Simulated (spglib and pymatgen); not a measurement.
Space group Pmc2₁ (No. 26); a = 11.4671 Å, b = 5.5002 Å, c = 5.5682 Å, α = 90.00°, β = 90.00°, γ = 90.00°

```
atom  site  symmetry       x       y       z
----  ----  --------  ------  ------  ------
Cs      2b       m..  0.5000  0.2607  0.2487
Nd      2a       m..  0.0000  0.2504  0.2818
Nb      4c         1  0.2003  0.7489  0.2416
O       4c         1  0.1419  0.0339  0.0106
O       2a       m..  0.0000  0.6708  0.2068
O       4c         1  0.3550  0.1984  0.7475
O       4c         1  0.1905  0.4463  0.4263
```

Generate every atomic position in the conventional cell.

22 atoms, in fractional coordinates:

```
atom       x       y       z
----  ------  ------  ------
Cs    0.5000  0.2607  0.2487
Cs    0.5000  0.7393  0.7487
Nd    0.0000  0.2504  0.2818
Nd    0.0000  0.7496  0.7818
Nb    0.2003  0.2511  0.7416
Nb    0.2003  0.7489  0.2416
Nb    0.7997  0.2511  0.7416
Nb    0.7997  0.7489  0.2416
O     0.1419  0.0339  0.0106
O     0.1419  0.9661  0.5106
O     0.8581  0.0339  0.0106
O     0.8581  0.9661  0.5106
O     0.0000  0.3292  0.7068
O     0.0000  0.6708  0.2068
O     0.3550  0.1984  0.7475
O     0.3550  0.8016  0.2475
O     0.6450  0.1984  0.7475
O     0.6450  0.8016  0.2475
O     0.1905  0.4463  0.4263
O     0.1905  0.5537  0.9263
O     0.8095  0.4463  0.4263
O     0.8095  0.5537  0.9263
```

Structure: Materials Project mp-554929, relaxed with DFT. Worked out with spglib and pymatgen to 0.01 Å.
